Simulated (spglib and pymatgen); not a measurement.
## CuMoF6 in R-3

Space group R-3, hexagonal axes (No. 148); a = b = 5.046 Å, c = 13.735 Å, α = β = 90.00°, γ = 120.00°

```json
[
 {"atom": "Cu", "site": "3a", "symmetry": "-3.", "x": "0.0000", "y": "0.0000", "z": "0.0000"},
 {"atom": "Mo", "site": "3b", "symmetry": "-3.", "x": "0.0000", "y": "0.0000", "z": "0.5000"},
 {"atom": "F", "site": "18f", "symmetry": "1", "x": "0.0280", "y": "0.3416", "z": "0.0863"}
]
```

### Question
Generate every atomic position in the conventional cell.

### Answer
24 atoms, in fractional coordinates:

| atom | x | y | z |
|---|---|---|---|
| Cu | 0.0000 | 0.0000 | 0.0000 |
| Cu | 0.3333 | 0.6667 | 0.6667 |
| Cu | 0.6667 | 0.3333 | 0.3333 |
| Mo | 0.0000 | 0.0000 | 0.5000 |
| Mo | 0.3333 | 0.6667 | 0.1667 |
| Mo | 0.6667 | 0.3333 | 0.8333 |
| F | 0.0083 | 0.6469 | 0.2470 |
| F | 0.0197 | 0.6947 | 0.5804 |
| F | 0.0280 | 0.3416 | 0.0863 |
| F | 0.3053 | 0.3251 | 0.5804 |
| F | 0.3136 | 0.9720 | 0.0863 |
| F | 0.3251 | 0.0197 | 0.4196 |
| F | 0.3416 | 0.3136 | 0.9137 |
| F | 0.3531 | 0.3613 | 0.2470 |
| F | 0.3613 | 0.0083 | 0.7530 |
| F | 0.6387 | 0.9917 | 0.2470 |
| F | 0.6469 | 0.6387 | 0.7530 |
| F | 0.6584 | 0.6864 | 0.0863 |
| F | 0.6749 | 0.9803 | 0.5804 |
| F | 0.6864 | 0.0280 | 0.9137 |
| F | 0.6947 | 0.6749 | 0.4196 |
| F | 0.9720 | 0.6584 | 0.9137 |
| F | 0.9803 | 0.3053 | 0.4196 |
| F | 0.9917 | 0.3531 | 0.7530 |

The structure is the DFT-relaxed one (GGA, GGA+U or r2SCAN) of Materials Project entry mp-556093. Worked out with spglib and pymatgen to 0.01 Å.
